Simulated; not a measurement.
Species: SiF (charge 0, doublet). 
Geometry from a B3LYP-D3(BJ)/def2-TZVP optimisation:
SMILES: F[Si]
```xyz
2

Si     0.0000     0.0000    -0.6335
F      0.0000     0.0000     0.9854
```
Charge 0, spin multiplicity 2.

Atomisation energy built up term by term with the program (kcal/mol; UHF references for open shells; valence terms freeze the core; atomic spin-orbit terms are left out). CBS marks a two-point X^-3 extrapolation of the correlation energy; Hartree-Fock from the larger set (for Q and 5 zeta extrapolated as (X+1)exp(-9√X)).

```tsv
term	basis	kcal/mol
Hartree-Fock	CBS(cc-pV(Q+d)Z,cc-pV(5+d)Z)	[?]
CCSD correlation	CBS(cc-pV(Q+d)Z,cc-pV(5+d)Z)	[?]
(T)	CBS(cc-pV(Q+d)Z,cc-pV(5+d)Z)	3.61
CCSDT - CCSD(T)	cc-pV(D+d)Z	0.03
(Q)	cc-pV(D+d)Z	0.28
core correlation	cc-pwCVTZ	0.28
scalar relativity (X2C)	cc-pVTZ-DK against cc-pVTZ	-0.28
sum: De		[?]
```

Question: Complete the blanks.

Answer: 
- Hartree-Fock, kcal/mol: 99.44
- CCSD correlation, kcal/mol: 39.18
- sum: De, kcal/mol: 142.5
